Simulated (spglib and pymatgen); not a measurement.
Space group C2/m (No. 12); a = 19.468 Å, b = 6.187 Å, c = 5.404 Å, α = γ = 90.00°, β = 99.96°

| atom | site | symmetry | x | y | z |
|---|---|---|---|---|---|
| Mn | 4i | m | 0.3666 | 0.0000 | 0.2400 |
| Mn | 4h | 2 | 0.5000 | 0.2524 | 0.5000 |
| Mn | 8j | 1 | 0.1334 | 0.2437 | 0.2571 |
| Mn | 2a | 2/m | 0.0000 | 0.0000 | 0.0000 |
| Mn | 2b | 2/m | 0.0000 | 0.5000 | 0.0000 |
| V | 4i | m | 0.2865 | 0.5000 | 0.1959 |
| O | 8j | 1 | 0.3167 | 0.2713 | 0.3665 |
| O | 8j | 1 | 0.4420 | 0.2225 | 0.1041 |
| O | 4i | m | 0.0699 | 0.5000 | 0.3947 |
| O | 4i | m | 0.0556 | 0.0000 | 0.3265 |
| O | 4i | m | 0.1837 | 0.0000 | 0.0896 |
| O | 4i | m | 0.6930 | 0.0000 | 0.1325 |

Primitive lattice vectors (Å):
```
 9.7340  -3.0936   0.0000
 9.7340   3.0936   0.0000
-0.9346   0.0000   5.3221
```

Question: Give the reciprocal lattice vectors (with 2π) and the volume of the Brillouin zone.

Answer: rows in 1/Å:
```
 0.3227  -1.0155   0.0567
 0.3227   1.0155   0.0567
 0.0000   0.0000   1.1806
```

Zone volume 0.7739 Å⁻³.

Question: Reduce the Γ-centred 8×8×8 Monkhorst–Pack mesh by symmetry and time reversal: how many points are left?

Answer: 150 of 512.

The structure is the DFT-relaxed one (GGA, GGA+U or r2SCAN) of Materials Project entry mp-1193782. Worked out with spglib and pymatgen to 0.01 Å.
